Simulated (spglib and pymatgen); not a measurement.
Simulated powder pattern, Co Kα, λ = 1.79026 Å (kinematic, ideal powder, no thermal factors, no anomalous dispersion; the 14 strongest lines at most, above 1 %, up to 2θ = 90°):

| 2θ (°) | I/Imax (%) |
|---|---|
| 6.25 | 63 |
| 18.83 | 9.8 |
| 24.52 | 18 |
| 35.45 | 100 |
| 35.54 | 47 |
| 39.99 | 39 |
| 43.57 | 27 |
| 47.86 | 17 |
| 50.26 | 76 |
| 51.74 | 33 |
| 58.12 | 16 |
| 63.00 | 38 |
| 73.82 | 23 |
| 75.01 | 42 |

Question: Which structure gives this pattern?
A. SrNbO3, Pnma (No. 62), a = 5.7302 Å, b = 8.1351 Å, c = 5.7267 Å, α = β = γ = 90.00°
B. SrNb4O6, P4/mmm (No. 123), a = b = 4.2159 Å, c = 16.4125 Å, α = β = γ = 90.00°
C. SrBiO3, P2₁/c (No. 14), a = 5.9550 Å, b = 6.1441 Å, c = 10.3799 Å, α = γ = 90.00°, β = 124.97°
D. Sr4Nb2O9, P-1 (No. 2), a = 5.9327 Å, b = 5.9604 Å, c = 15.8119 Å, α = 90.00°, β = 89.98°, γ = 60.20°

Answer: B, SrNb4O6, P4/mmm (No. 123), a = b = 4.2159 Å, c = 16.4125 Å, α = β = γ = 90.00°

Other candidates: SrNbO3, DFT-relaxed, Materials Project mp-10339; Sr4Nb2O9, DFT-relaxed, Materials Project mp-1187317; SrBiO3, DFT-relaxed, Materials Project mp-29164.

Structure: Materials Project mp-617266, relaxed with DFT. Analysis: spglib and pymatgen, 0.01 Å.
